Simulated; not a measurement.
# K2TlIO: complex band structure

A new crystal, K2TlIO: structure, gap and complex bands. It is built by putting Tl for part of the K in the K3IO structure of space group Pm-3m, with the volume rescaled by atomic radii. The parent structure comes from the Materials Project.

Main program and level: unnamed code; PBE DFT, plane waves, PAW files, in the first sound run; inputs show where later runs differ.

The structure was built from a prototype and need not be the compound's stable phase.

## 1. The structure

The structure is tetragonal, space group P4/mmm (No. 123). Conventional cell: a = 5.063 Å, b = 5.063 Å, c = 5.063 Å, α = 90.00°, β = 90.00°, γ = 90.00°. Nearest to Tl lie 2 O at 2.53 Å and 8 K at 3.58 Å and 4 I at 3.58 Å. Nearest to K lie 2 O at 2.53 Å and 4 Tl at 3.58 Å and 4 K at 3.58 Å and 4 I at 3.58 Å. Nearest to I lie 4 Tl at 3.58 Å and 8 K at 3.58 Å. O has 4 K at 2.53 Å and 2 Tl at 2.53 Å nearest. It derives from K3IO. Tl for part of the K in the K3IO structure of space group Pm-3m. Farther neighbours and most contacts between anions are not listed.

## 2. Cell and atoms at rest

The substituted atoms don't fit the parent's cell, so cell and atoms relax together. A small smearing keeps the run stable in case the gap closes on the way.

input.yaml

```yaml
crystal:
  lattice:
    - [5.0630230789, 0.0, 0.0]
    - [0.0, 5.0630230789, 0.0]
    - [0.0, 0.0, 5.0630230789]
  atoms:
    - { symbol: Tl, position: [0.5, 0.0, 0.0] }
    - { symbol: K, position: [0.0, 0.0, 0.5] }
    - { symbol: K, position: [0.0, 0.5, 0.0] }
    - { symbol: I, position: [0.5, 0.5, 0.5] }
    - { symbol: O, position: [0.0, 0.0, 0.0] }
kpoints:
  mp_grid: { grid: [4, 4, 4] }
scf:
  occupations: { method: gaussian, width: 0.03 }
hamiltonian:
  xc: pbe
output:
  forces: true
  stress: true
relax:
  f_tol: 0.02
  max_steps: 60
  cell: {}
```

The run is started by

```sh
dft run input.yaml --threads 2 --pin off --max-ram 4096MiB --backend cpu --events-out ev --progress --plain --runs-dir out
```

Numbers of over 12 decimals in the logs are rounded to 6 here.

The log of the run:

```text
Engine: dft, aarch64-unknown-linux-gnu
Pseudopotentials: kind: paw
Pseudopotential: Tl, paw, valence charge 13, recommended cutoff 420 eV (normal), Tl.paw
Pseudopotential: K, paw, valence charge 9, recommended cutoff 420 eV (normal), K.paw
Pseudopotential: I, paw, valence charge 17, recommended cutoff 420 eV (normal), I.paw
Pseudopotential: O, paw, valence charge 6, recommended cutoff 420 eV (normal), O.paw
Functional definition: PBE
  parameter kappa = 0.804
  parameter beta = 0.066725
  exchange = pbe_x(kappa = kappa, mu = beta*pi^2/3)
  correlation = pbe_c(beta = beta)
Crystal: 5 atoms, lattice volume = 129.787 Å³
Basis set: ecut = 420 eV, 2517 PW (Γ), exchange–correlation on 72×72×72 points (8 copies of the dense FFT grid, shifted against one another)
Bands: 33, of which v1, the nominal top of the filled ones, is band 27 counted from 1 (26 counted from 0)
Symmetry: 16 space group operations
Space group: P4/mmm (ITA 123), of the structure as read, at distance tolerance 5.1e-5 Å
k-points: 18 of 64
Non-local potential: Tl, projectors of the file, l = 0: 2, l = 1: 2, l = 2: 2, l = 3: 1
Non-local potential: K, projectors of the file, l = 0: 3, l = 1: 2, l = 2: 2
Non-local potential: I, projectors of the file, l = 0: 2, l = 1: 2, l = 2: 2, l = 3: 2
Non-local potential: O, projectors of the file, l = 0: 2, l = 1: 2, l = 2: 1
PAW form: soft (Blöchl's): semilocal exchange-correlation on the pseudo side does not see the compensation charge
PAW one-centre angular grid: Tl, 590 points (default); XC on 64 Gauss nodes
PAW one-centre angular grid: K, 110 points (default); XC on 64 Gauss nodes
PAW one-centre angular grid: I, 590 points (default); XC on 64 Gauss nodes
PAW one-centre angular grid: O, 110 points (default); XC on 64 Gauss nodes
Initial density: superposition of atomic densities (neutral atoms: chi_scale 0, normalization atom), corrected by the library's trained network
Initial wavefunctions: pseudopotential atomic-orbital guess
Functional: x = pbe(κ = 0.804, μ = 0.219515), c = pbe(β = 0.066725)
SCF iter   1: F=—  HF=-22602.224926 eV  |F-HF|=—  |Δ(HF+E_count)|=         —  Δρ=2.52e-3  dr2=5.70e-3  ethr=1.77e-3  ⟨swp⟩=8.9  Hψ=3073  notcnv=0
preconditioner: auto → Resta (q_TF=auto, 2.357 Å⁻¹)  ε∞=3.5  [insulator: Δε(μ)=0.064 eV  Ē_g=12.997 eV  σ=0.030 eV  W_gap=0.87  n_scr=26 (ndim 8)  ℏωp=20.6 eV  f_vac=0.014  D(μ)=0.86/eV (n_scr^D=0)  ε∞_Penn≈3.5]
SCF iter   2: F=—  HF=-22602.223500 eV  |F-HF|=—  |Δ(HF+E_count)|=   1.43e-3  Δρ=1.28e-3  dr2=2.67e-3  ethr=1.06e-5  ⟨swp⟩=2.2  Hψ=1271  notcnv=0  defer=14
SCF iter   3: F=—  HF=-22602.223796 eV  |F-HF|=—  |Δ(HF+E_count)|=   2.97e-4  Δρ=1.61e-3  dr2=3.46e-3  ethr=4.95e-6  ⟨swp⟩=2.0  Hψ=958  notcnv=0  defer=14
SCF iter   4: F=—  HF=-22602.223331 eV  |F-HF|=—  |Δ(HF+E_count)|=   4.65e-4  Δρ=2.76e-4  dr2=1.36e-4  ethr=4.95e-6  ⟨swp⟩=2.0  Hψ=952  notcnv=0  defer=14
SCF iter   5: F=—  HF=-22602.223322 eV  |F-HF|=—  |Δ(HF+E_count)|=   8.94e-6  Δρ=1.11e-4  dr2=2.44e-5  ethr=2.52e-7  ⟨swp⟩=2.0  Hψ=1035  notcnv=0  defer=14
SCF iter   6: F=—  HF=-22602.223011 eV  |F-HF|=—  |Δ(HF+E_count)|=   3.11e-4  Δρ=3.38e-5  dr2=1.56e-6  ethr=4.51e-8  ⟨swp⟩=2.0  Hψ=926  notcnv=0  defer=14
SCF iter   7: F=-22602.223012 eV  HF=-22602.223012 eV  |F-HF|=5.31e-8  |Δ(HF+E_count)|=   5.25e-7  Δρ=5.98e-6  dr2=4.56e-8  ethr=1.85e-10  ⟨swp⟩=3.6  Hψ=2622  notcnv=0
SCF 1 converged in 7 iterations: F = -22602.223012 eV  dr2 = 4.56e-8
  greatest PAW one-centre occupation: 0.999 electrons in one spin orbital (limit 2), on the I atom at site 3 (counted from 0), in its partial waves of l = 2
relax step   1: F+E_penalty+E_count = -22602.22301157 eV  Δ(F+E_penalty+E_count) = +0.000e0 eV  max|allowed force component| = 1.601e-29 eV/Å  Δτ_max = 0.0000 Å  P = +5.621 GPa  Ω = 129.787 Å³  (7 SCF iters, dr2 threshold 1.00e-7 eV, accepted)
Crystal: 5 atoms, lattice volume = 147.672 Å³
Basis set: ecut = 420 eV, 2913 PW (Γ), exchange–correlation on 72×72×72 points (8 copies of the dense FFT grid, shifted against one another)
Initial density: handed on by an earlier stage of this run
Initial wavefunctions: those handed on with the density
iter 1 solved again at ethr=3.51e-4 eV; its pass at ethr=3.10e-3 eV (dr2=1.89e-1 eV) is discarded
SCF iter   1: F=—  HF=-22602.635674 eV  |F-HF|=—  |Δ(HF+E_count)|=         —  Δρ=7.99e-3  dr2=1.91e-1  ethr=3.51e-4  ⟨swp⟩=1.8  Hψ=3376  notcnv=0
preconditioner: auto → LDOS  [insulator: Δε(μ)=0.045 eV  Ē_g=12.711 eV  σ=0.030 eV  W_gap=0.70  n_scr=26 (ndim 8)  ℏωp=19.3 eV  f_vac=0.049  D(μ)=1.90/eV (n_scr^D=6)  ε∞_Penn≈3.3  β→1.0]
SCF iter   2: F=—  HF=-22602.587887 eV  |F-HF|=—  |Δ(HF+E_count)|=   4.78e-2  Δρ=5.80e-3  dr2=4.89e-2  ethr=3.51e-4  ⟨swp⟩=3.8  Hψ=1264  notcnv=0
preconditioner: auto → Resta (q_TF=auto, 2.307 Å⁻¹)  ε∞=3.3  [insulator: Δε(μ)=0.193 eV  Ē_g=12.801 eV  σ=0.030 eV  W_gap=1.00  n_scr=26 (ndim 8)  ℏωp=19.3 eV  f_vac=0.046  D(μ)=0.00/eV (n_scr^D=0)  ε∞_Penn≈3.3  β→0.5]
SCF iter   3: F=—  HF=-22602.576771 eV  |F-HF|=—  |Δ(HF+E_count)|=   1.11e-2  Δρ=1.04e-3  dr2=1.79e-3  ethr=9.05e-5  ⟨swp⟩=3.3  Hψ=1385  notcnv=0  defer=30
SCF iter   4: F=—  HF=-22602.577768 eV  |F-HF|=—  |Δ(HF+E_count)|=   9.97e-4  Δρ=1.65e-3  dr2=4.63e-3  ethr=3.32e-6  ⟨swp⟩=2.0  Hψ=1013  notcnv=0  defer=30
SCF iter   5: F=—  HF=-22602.577080 eV  |F-HF|=—  |Δ(HF+E_count)|=   6.88e-4  Δρ=2.11e-4  dr2=8.13e-5  ethr=3.32e-6  ⟨swp⟩=2.0  Hψ=946  notcnv=0  defer=30
SCF iter   6: F=—  HF=-22602.576670 eV  |F-HF|=—  |Δ(HF+E_count)|=   4.10e-4  Δρ=3.95e-5  dr2=3.19e-6  ethr=1.51e-7  ⟨swp⟩=2.1  Hψ=946  notcnv=0  defer=30
SCF iter   7: F=—  HF=-22602.576674 eV  |F-HF|=—  |Δ(HF+E_count)|=   4.14e-6  Δρ=1.52e-5  dr2=5.08e-7  ethr=9.26e-10  ⟨swp⟩=5.0  Hψ=2220  notcnv=0
SCF iter   8: F=-22602.576675 eV  HF=-22602.576675 eV  |F-HF|=2.30e-8  |Δ(HF+E_count)|=   4.25e-7  Δρ=3.09e-6  dr2=2.20e-8  ethr=9.26e-10  ⟨swp⟩=4.1  Hψ=2020  notcnv=0
SCF 2 converged in 8 iterations: F = -22602.576675 eV  dr2 = 2.20e-8
relax step   2: F+E_penalty+E_count = -22602.57667465 eV  Δ(F+E_penalty+E_count) = -3.537e-1 eV  max|allowed force component| = 1.870e-29 eV/Å  Δτ_max = 0.0000 Å  P = +1.145 GPa  Ω = 147.672 Å³  energy of the carried Pulay correction = -1.136e-2 eV  (8 SCF iters, dr2 threshold 5.00e-7 eV, accepted)
Crystal: 5 atoms, lattice volume = 153.108 Å³
Basis set: ecut = 420 eV, 2981 PW (Γ), exchange–correlation on 72×72×72 points (8 copies of the dense FFT grid, shifted against one another)
iter 1 solved again at ethr=4.18e-5 eV; its pass at ethr=3.10e-3 eV (dr2=2.26e-2 eV) is discarded
SCF iter   1: F=—  HF=-22602.608319 eV  |F-HF|=—  |Δ(HF+E_count)|=         —  Δρ=2.51e-3  dr2=2.25e-2  ethr=4.18e-5  ⟨swp⟩=2.2  Hψ=3437  notcnv=0
preconditioner: auto → Resta (q_TF=auto, 2.293 Å⁻¹)  ε∞=3.2  [insulator: Δε(μ)=0.145 eV  Ē_g=12.710 eV  σ=0.030 eV  W_gap=1.00  n_scr=26 (ndim 8)  ℏωp=19.0 eV  f_vac=0.052  D(μ)=0.01/eV (n_scr^D=0)  ε∞_Penn≈3.2]
SCF iter   2: F=—  HF=-22602.604237 eV  |F-HF|=—  |Δ(HF+E_count)|=   4.08e-3  Δρ=2.49e-3  dr2=1.00e-2  ethr=4.17e-5  ⟨swp⟩=2.7  Hψ=1094  notcnv=0
SCF iter   3: F=—  HF=-22602.602606 eV  |F-HF|=—  |Δ(HF+E_count)|=   1.63e-3  Δρ=8.06e-4  dr2=2.60e-3  ethr=1.86e-5  ⟨swp⟩=2.0  Hψ=1029  notcnv=0
SCF iter   4: F=—  HF=-22602.602019 eV  |F-HF|=—  |Δ(HF+E_count)|=   5.87e-4  Δρ=3.24e-4  dr2=5.25e-4  ethr=4.81e-6  ⟨swp⟩=1.8  Hψ=659  notcnv=0
SCF iter   5: F=—  HF=-22602.601899 eV  |F-HF|=—  |Δ(HF+E_count)|=   1.20e-4  Δρ=9.11e-5  dr2=2.55e-5  ethr=9.72e-7  ⟨swp⟩=2.0  Hψ=767  notcnv=0  defer=1
SCF iter   6: F=—  HF=-22602.601507 eV  |F-HF|=—  |Δ(HF+E_count)|=   3.91e-4  Δρ=2.58e-5  dr2=9.25e-7  ethr=4.73e-8  ⟨swp⟩=2.0  Hψ=1080  notcnv=0  defer=1
SCF iter   7: F=-22602.601507 eV  HF=-22602.601507 eV  |F-HF|=1.11e-7  |Δ(HF+E_count)|=   1.36e-7  Δρ=7.99e-6  dr2=9.65e-8  ethr=9.26e-10  ⟨swp⟩=4.1  Hψ=2040  notcnv=0
SCF 3 converged in 7 iterations: F = -22602.601507 eV  dr2 = 9.65e-8
relax step   3: F+E_penalty+E_count = -22602.60150729 eV  Δ(F+E_penalty+E_count) = -2.483e-2 eV  max|allowed force component| = 2.083e-29 eV/Å  Δτ_max = 0.0000 Å  P = +0.203 GPa  Ω = 153.108 Å³  energy of the carried Pulay correction = -1.462e-2 eV  (7 SCF iters, dr2 threshold 5.00e-7 eV, accepted)
[...]
relax step   4: F+E_penalty+E_count = -22602.60394290 eV  Δ(F+E_penalty+E_count) = -2.436e-3 eV  max|allowed force component| = 3.834e-29 eV/Å  Δτ_max = 0.0000 Å  P = -0.010 GPa  Ω = 154.657 Å³  energy of the carried Pulay correction = -1.559e-2 eV  (6 SCF iters, dr2 threshold 3.39e-7 eV, accepted)
[...]
relax step   5: F+E_penalty+E_count = -22602.60413389 eV  Δ(F+E_penalty+E_count) = -1.910e-4 eV  max|allowed force component| = 1.175e-29 eV/Å  Δτ_max = 0.0000 Å  P = +0.006 GPa  Ω = 154.671 Å³  energy of the carried Pulay correction = -1.563e-2 eV  (6 SCF iters, dr2 threshold 3.19e-8 eV, accepted)
[...]
relax step   6: F+E_penalty+E_count = -22602.64256905 eV  Δ(F+E_penalty+E_count) = -3.844e-2 eV  max|allowed force component| = 9.940e-30 eV/Å  Δτ_max = 0.0000 Å  P = +0.334 GPa  Ω = 154.671 Å³  stress off target by 3.85e-1 GPa  SCF on the basis re-selected at this cell (its energy is not comparable with the rows above)  (9 SCF iters)
[...]
relax step   7: F+E_penalty+E_count = -22602.64431214 eV  Δ(F+E_penalty+E_count) = -1.743e-3 eV  max|allowed force component| = 7.762e-29 eV/Å  Δτ_max = 0.0000 Å  P = +0.029 GPa  Ω = 157.115 Å³  energy of the carried Pulay correction = -1.459e-3 eV  (6 SCF iters, dr2 threshold 3.70e-7 eV, accepted)
[...]
relax step   8: F+E_penalty+E_count = -22602.64578817 eV  Δ(F+E_penalty+E_count) = -1.476e-3 eV  max|allowed force component| = 3.219e-29 eV/Å  Δτ_max = 0.0000 Å  P = +0.031 GPa  Ω = 157.115 Å³  stress off target by 5.27e-2 GPa  SCF on the basis re-selected at this cell (its energy is not comparable with the rows above)  (8 SCF iters)
[...]
relax step   9: F+E_penalty+E_count = -22602.64569811 eV  Δ(F+E_penalty+E_count) = +9.006e-5 eV  max|allowed force component| = 1.156e-29 eV/Å  Δτ_max = 0.0000 Å  P = +0.001 GPa  Ω = 157.440 Å³  energy of the carried Pulay correction = -1.802e-4 eV  (6 SCF iters, dr2 threshold 6.94e-9 eV, accepted)
iter 1 solved again at ethr=2.08e-7 eV; its pass at ethr=3.10e-3 eV (dr2=1.12e-4 eV) is discarded
SCF iter   1: F=—  HF=-22602.645730 eV  |F-HF|=—  |Δ(HF+E_count)|=         —  Δρ=6.64e-5  dr2=2.26e-7  ethr=2.08e-7  ⟨swp⟩=3.2  Hψ=4785  notcnv=0
preconditioner: auto → Resta (q_TF=auto, 2.283 Å⁻¹)  ε∞=3.2  [insulator: Δε(μ)=0.175 eV  Ē_g=12.716 eV  σ=0.030 eV  W_gap=1.00  n_scr=26 (ndim 8)  ℏωp=18.7 eV  f_vac=0.055  D(μ)=0.00/eV (n_scr^D=0)  ε∞_Penn≈3.2]
SCF iter   2: F=—  HF=-22602.645810 eV  |F-HF|=—  |Δ(HF+E_count)|=   7.95e-5  Δρ=3.50e-5  dr2=2.57e-7  ethr=4.18e-10  ⟨swp⟩=3.0  Hψ=1390  notcnv=0
SCF iter   3: F=—  HF=-22602.645847 eV  |F-HF|=—  |Δ(HF+E_count)|=   3.75e-5  Δρ=2.20e-5  dr2=4.96e-8  ethr=4.18e-10  ⟨swp⟩=2.0  Hψ=954  notcnv=0
SCF iter   4: F=—  HF=-22602.645869 eV  |F-HF|=—  |Δ(HF+E_count)|=   2.20e-5  Δρ=9.78e-6  dr2=1.42e-8  ethr=9.19e-11  ⟨swp⟩=2.0  Hψ=943  notcnv=0
SCF iter   5: F=—  HF=-22602.645874 eV  |F-HF|=—  |Δ(HF+E_count)|=   4.94e-6  Δρ=2.22e-6  dr2=1.46e-9  ethr=2.62e-11  ⟨swp⟩=2.0  Hψ=934  notcnv=0
SCF iter   6: F=-22602.645875 eV  HF=-22602.645875 eV  |F-HF|=2.35e-9  |Δ(HF+E_count)|=   2.27e-7  Δρ=2.74e-7  dr2=4.42e-11  ethr=1.00e-12  ⟨swp⟩=4.0  Hψ=2540  notcnv=0
SCF 10 converged in 6 iterations: F = -22602.645875 eV  dr2 = 4.42e-11
relax step  10: F+E_penalty+E_count = -22602.64587457 eV  Δ(F+E_penalty+E_count) = -1.765e-4 eV  max|allowed force component| = 1.763e-29 eV/Å  Δτ_max = 0.0000 Å  P = +0.001 GPa  Ω = 157.440 Å³  stress off target by 6.89e-3 GPa  SCF on the basis re-selected at this cell (its energy is not comparable with the rows above)  (6 SCF iters)
basis re-selected at this cell: Δ(F+E_penalty+E_count) = -1.765e-4 eV, ΔP = +0.000 GPa vs the last step (what re-selecting the basis moved, of the pressure what is left beyond the Pulay correction that the steps carried, after the strain that the cell walked since its last selection, with what the two solves' SCF thresholds leave and, on support functions, any second-order correction that the steps lacked; it is no m [...]
SCF converged after 6 iterations
Free energy (F): -22602.645875 eV
Harris-Foulkes:  -22602.645875 eV  (|F-HF|=2.35e-9)
Internal energy: -22602.645874 eV  (E = F + TS)
E sigma→0 (E₀):  -22602.645874 eV
Entropy (-TS):   -0.000000 eV (-0.000 meV/atom)
Fermi energy:    6.617358 eV
--- Per-component energies (eV) ---
  E_band       = -635.357946
  E_kinetic    = 1202.623328
  E_local      = -4637.886241  (includes V_loc(G=0)·N_el)
  E_nonlocal   = 300.720247
  E_hartree    = 1987.512231
  E_xc         = -703.589864
  E_vxc        = -695.164840  (∫ρ·V_xc dr)
  E_paw        = -16700.591129  (= ΣΔE_a)
  E_vpaw       = -780.677091  (= ΣTr[D̂ρ^β])
  E_aug_tail   = 0.002341  (compensation charges beyond the density's cutoff)
  E_ewald      = -4051.436787
  E_smearing   = -0.000000  (= −TS)
  E_closure    = -0.000000  (closes the sum)
  Σ components = -22602.645875   (vs F -22602.645875, Δ=0.00e0)
--- Forces (eV/Å), atoms counted from 1 ---
  atom   1  Tl     0.00000000     0.00000000     0.00000000
  atom   2  K     -0.00000000     0.00000000     0.00000000
  atom   3  K      0.00000000     0.00000000    -0.00000000
  atom   4  I     -0.00000000    -0.00000000     0.00000000
  atom   5  O      0.00000000     0.00000000    -0.00000000
  max |Σ_I F_I| component: 2.23e-29 eV/Å
--- Stress (GPa, compression-positive) ---
       -0.006890      -0.000000       0.000000
       -0.000000       0.004669      -0.000000
        0.000000      -0.000000       0.004669
  P = ⅓ Tr σ = 0.0008 GPa (0.008 kbar)
--- Relaxed structure (7 steps of the walk, 7 accepted, 3 SCFs on fresh bases) ---
  F+E_penalty+E_count = -22602.64587457 eV   max|allowed force component| = 1.763e-29 eV/Å   (the final SCF, on the basis selected at the relaxed cell)
  cell:  # Å, volume = 157.4396 Å³
    - [5.210787, 0, 0.0]
    - [0, 5.496743, 0]
    - [0.0, 0, 5.496743]
  atoms:
    - { symbol: Tl, position: [0.5, 0, 0] }
    - { symbol: K, position: [0, 0, 0.5] }
    - { symbol: K, position: [0, 0.5, 0.0] }
    - { symbol: I, position: [0.5, 0.5, 0.5] }
    - { symbol: O, position: [0, 0, 0] }
```

It took 26 s on 2 threads of Arm Neoverse V2, shared host; peak memory 0.46 GiB; 50 s of CPU time.

The steps of the relaxation:

```csv
step,energy less that of the first step (eV),largest force component (eV/Å),pressure (GPa),volume (Å³)
1,0.0000,0.0000,5.62,129.79
2,-0.3537,0.0000,1.14,147.67
3,-0.3785,0.0000,0.20,153.11
4,-0.3809,0.0000,-0.01,154.66
5,-0.3811,0.0000,0.01,154.67
6*,-0.4196,0.0000,0.33,154.67
7,-0.4213,0.0000,0.03,157.12
8*,-0.4228,0.0000,0.03,157.12
9,-0.4227,0.0000,0.00,157.44
10*,-0.4229,0.0000,0.00,157.44
```

Relaxation steps marked * repeat the geometry before them on a plane-wave basis chosen anew for their cell, so energy and pressure can jump there.

The run keeps the 16 symmetry operations that it works with, so distortions that break them were not tested.

```csv
"conventional cell, symmetrised",before,after,change
a (Å),5.063,5.497,+8.6 %
b (Å),5.063,5.497,+8.6 %
c (Å),5.063,5.211,+2.9 %
volume (Å³/atom),25.96,31.49,+21.3 %
```

Numbers from this step:

```yaml
free_energy: -22602.6459 eV
fermi_energy: 6.617 eV
pressure: 8.16e-4 GPa
```

The largest force component on a free atom ends at 1.8e-29 eV/Å.

## 3. Band edges

The energy window and the wavevectors of the next steps follow from the band edges, so these are searched first, off the mesh as well.

input.yaml

```yaml
crystal:
  lattice:
    - [5.210786534, 0.0, 0.0]
    - [0.0, 5.4967426196, 0.0]
    - [0.0, 0.0, 5.4967426196]
  atoms:
    - { symbol: Tl, position: [0.5, 0.0, 0.0] }
    - { symbol: K, position: [0.0, 0.0, 0.5] }
    - { symbol: K, position: [0.0, 0.5, 0.0] }
    - { symbol: I, position: [0.5, 0.5, 0.5] }
    - { symbol: O, position: [0.0, 0.0, 0.0] }
kpoints:
  mp_grid: { grid: [6, 6, 6] }
  band_path: { path: [VBM, CBM], npoints: 30 }
scf:
  occupations: { method: fixed }
hamiltonian:
  xc: pbe
output:
  eigenvalues: true
  write_potential: true
  write_density: true
  volumetric_format: npy
```

The log of the run:

```text
[...]
Crystal: 5 atoms, lattice volume = 157.440 Å³
Basis set: ecut = 420 eV, 3085 PW (Γ)
Bands: 33, of which v1, the nominal top of the filled ones, is band 27 counted from 1 (26 counted from 0)
Symmetry: 16 space group operations
[...]
k-points: 40 of 216
[...]
SCF iter   1: F=—  HF=-22602.666296 eV  |F-HF|=—  |Δ(HF+E_count)|=         —  Δρ=5.29e-3  dr2=2.44e-2  ethr=1.77e-3  ⟨swp⟩=5.8  Hψ=5105  notcnv=0  defer=151
[...]
SCF iter   7: F=-22602.659386 eV  HF=-22602.659386 eV  |F-HF|=4.40e-8  |Δ(HF+E_count)|=   1.76e-6  Δρ=7.77e-6  dr2=8.70e-8  ethr=1.85e-10  ⟨swp⟩=11.7  Hψ=8139  notcnv=0
SCF 1 converged in 7 iterations: F = -22602.659386 eV  dr2 = 8.70e-8
[...]
NSCF: frozen V_eff on 40 k-points
[...]
SCF converged after 7 iterations
Free energy (F): -22602.659386 eV
[...]
Internal energy: -22602.659386 eV  (E = F + TS)
E sigma→0 (E₀):  -22602.659386 eV
Fermi energy:    6.509822 eV
[...]
--- Band table (eV; the first three rows and the last of 40) ---
  k-point 0: bands = [... 23 lower, 2.6385, 3.8497, 4.9463, 4.9463, 7.6832, 8.6010, 9.0358, 9.0358, ... 2 higher]
  k-point 1: bands = [... 23 lower, 2.6391, 3.8109, 4.7775, 4.9015, 7.7161, 8.1057, 8.6156, 9.2355, ... 2 higher]
  k-point 2: bands = [... 23 lower, 2.9757, 3.7342, 4.4275, 4.8042, 7.0385, 8.1107, 8.3523, 10.1479, ... 2 higher]
  k-point 39: bands = [... 23 lower, 2.3241, 4.5023, 4.5023, 6.3840, 8.5104, 8.5104, 9.1708, 9.1708, ... 2 higher]
```

Wall time 19 s (2 threads); peak memory 0.47 GiB.

This step gave:

```
free energy         : -22602.6594 eV
Fermi energy        : 6.510 eV
gap on the k-mesh   : 0.1955 eV
gap on path         : 0.1955 eV, by band count; negative where bands overlap
direct gap on path  : 0.1955 eV
edge places on path : 0, 0 1/A along the path
```

Levels at VBM (eV): -6.86, -4.36, -3.88, -3.53, -1.87, -1.48, 0.00, 0.20, 0.64, 1.54, 3.78, 4.49, 4.68.

The searched edges give 0.196 eV, as on the mesh.

(Continued in part 2 of 3.)

[Logs are printed without paths, hosts, clocks, repeated set-up lines and the standing remarks that a program may print on its own settings, such as how far it seeks lower states.]

[Hosts, paths, dates, database ids (printed as entryN), source tags and the programs' standing remarks are cut or masked in the printed files.]

[New means built here by substitution; the compound itself may be known and measured.]
